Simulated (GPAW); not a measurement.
Refining one setting for Sc (P6_3/mmc, 4 atoms in the cell)

```xyz
4
Lattice="3.3190 0.0000 0.0000 -1.6595 2.8743 0.0000 0.0000 0.0000 10.6789" Properties=species:S:1:pos:R:3 pbc="T T T"
Sc     0.0000     0.0000     0.0000
Sc     0.0000     0.0000     5.3394
Sc     0.0000     1.9162     2.6697
Sc     1.6595     0.9581     8.0092
```

Method: PBEsol, GPAW PAW datasets PBEsol (made by gpaw-setup) (plane waves; GPAW).

The starting cell was generated: these elements placed on a structure prototype, without a prior relaxation; it need not be a known phase or ordering of this composition. Its lattice was rescaled by a random factor within 2.5 % of one. In the base run, with a pressure of about -4 GPa the cell is away from its equilibrium volume at this level.

Held fixed: mode = pw; xc = PBEsol; kpts = 7 7 2; mesh shift (steps) = 0.5 0.5 0.5; occupations.name = methfessel-paxton; occupations.width = 0.136 eV; occupations.order = 1; nbands = -10; convergence.density = 1e-05 e/electron; symmetry.symmorphic = false; symmetry.tolerance = 0.0005; maxiter = 150.

ΔF is the free energy per atom less that of the last row (1700 eV).

```
ecut     ΔF (meV/atom)  pressure (GPa)  plane waves  iterations  rough core time (s)
-------  -------------  --------------  -----------  ----------  -------------------
340 eV            21.8           -4.36         1469          37                   30
425 eV             ___           -3.88         2050          45                   40
510 eV            1.42           -3.80         2682          38                   70
595 eV            0.36           -3.77         3399          44                   90
680 eV            0.07           -3.76         4120          33                   80
765 eV            0.01           -3.75         4928          35                  100
850 eV            0.00           -3.75         5754          40                  100
975 eV            0.00           -3.75         7103          47                  200
1105 eV           0.00           -3.75         8539          38                  200
1275 eV           0.00           -3.75        10567          43                  200
1490 eV           0.00           -3.75        13345          43                  400
1700 eV           0.00           -3.75        16232          40                  300
```

Question: Some entries are withheld; supply them.

Answer: 
- 425 eV, ΔF (meV/atom): 4.9
